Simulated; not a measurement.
**Quick settings and what they miss: LaNi3B (P1, 10 atoms in the cell)**

Self-consistent single point.

```yaml
crystal:
  lattice:
    - [-2.45464, 3.54147, 4.11172]
    - [2.45464, -3.54147, 4.11172]
    - [2.45464, 3.54147, -4.11172]
  atoms:
    - { symbol: La, position: [0.81703, 0.56572, 0.22939] }
    - { symbol: La, position: [0.17722, 0.42734, 0.75259] }
    - { symbol: Ni, position: [0.31772, 0.50563, 0.32182] }
    - { symbol: Ni, position: [0.68079, 0.48040, 0.66218] }
    - { symbol: Ni, position: [0.67244, 0.00314, 0.18155] }
    - { symbol: Ni, position: [0.32018, 0.00570, 0.83111] }
    - { symbol: Ni, position: [0.00043, 0.00047, 0.00362] }
    - { symbol: Ni, position: [0.50185, 0.99843, 0.50072] }
    - { symbol: B, position: [0.39320, 0.13870, 0.26350] }
    - { symbol: B, position: [0.61913, 0.87446, 0.75354] }
```

Method of the run: LDA (PW92), default PAW files made with PBE (plane waves).

Base settings: basis.ecutwfc = 420 eV; kpoints.mp_grid.grid = 4 5 5; hamiltonian.xc = lda; hamiltonian.pseudopotentials = {kind: paw} (the program's default PAW files); scf.occupations.method = gaussian; scf.occupations.width = 0.2 eV.

Tight run (finer mesh or higher cutoff; not a proven limit): basis.ecutwfc: 420 eV → 590 eV; kpoints.mp_grid.grid: 4 5 5 → 6 7 7; scf.convergence.dr2_threshold: default (1e-07 eV) → 1e-09 eV. It gave Fermi level (on the code's own zero) 14.64 eV; pressure -6.98 GPa; largest force (vector length) 1.760 eV/Å.

Quick runs, as changes from the base:
- A: the base itself
- B: basis.ecutwfc: 420 eV → 210 eV; kpoints.mp_grid.grid: 4 5 5 → 2 2 2; hamiltonian.xc: lda → pbesol; kpoints.mp_grid.shift: default → 0.5 0.5 0.5 [PBEsol]
- C: basis.ecutwfc: 420 eV → 250 eV; kpoints.mp_grid.grid: 4 5 5 → 6 6 6; scf.convergence.dr2_threshold: default (1e-07 eV) → 0.0001 eV
- D: basis.ecutwfc: 420 eV → 210 eV; kpoints.mp_grid.grid: 4 5 5 → 4 4 4; scf.occupations.method: gaussian → methfessel_paxton; scf.occupations.width: 0.2 eV → 0.272 eV; kpoints.mp_grid.shift: default → 0.5 0.5 0.5; scf.convergence.dr2_threshold: default (1e-07 eV) → 0.0001 eV
- E: basis.ecutwfc: 420 eV → 250 eV; kpoints.mp_grid.grid: 4 5 5 → 1 1 1; kpoints.mp_grid.shift: default → 0.5 0.5 0.5

Energies are extrapolated to zero smearing width, which holds to low order in the width alone.

Dashes: energy of B, another energy zero; time of B, D, E, under 30 s.

† marks runs with another functional, U, potentials or spin treatment: their distance from the tight run is not a convergence error alone.

The count of work is k-points × plane waves × bands × iterations; it is no time. Core times come from one kind of shared machine and are given to one figure; runs under 30 s give none.

Pressures in the table are the program's without its Pulay estimate, at a fixed set of plane waves; the tight run's value above holds the estimate.

The starting cell comes from a database of computed structures (which also holds hypothetical and non-ambient phases and stackings), without a prior relaxation at this level. Its atoms were displaced at random from the sites of space group no. 74. Spin polarisation is off. In the base run, with a pressure of about -7 GPa the cell is away from its equilibrium volume at this level. In the base run, forces exceed 1 eV/Å.

| run | energy less tight (meV/atom) | pressure less tight (GPa) | largest miss in a force vector (eV/Å) | count of work / tight | core time / tight (rough) |
|---|---|---|---|---|---|
| A | 1.8 | -0.06 | 0.019 | 0.17 | 0.3 |
| B† | – | -343.04 | 0.844 | 0.0051 | – |
| C | 1598.9 | -109.04 | 0.363 | 0.11 | 0.2 |
| D | 6504.8 | -358.44 | 0.712 | 0.029 | – |
| E | 2005.6 | -108.87 | 2.499 | 0.0020 | – |

Among the runs at the tight run's level, the energy misses run from 1.8 to 6504.8 meV/atom.

Left out of this page: 1 run of the series outside the window shown, repeating another row's setting, or not comparable.

Keys are those of the program.
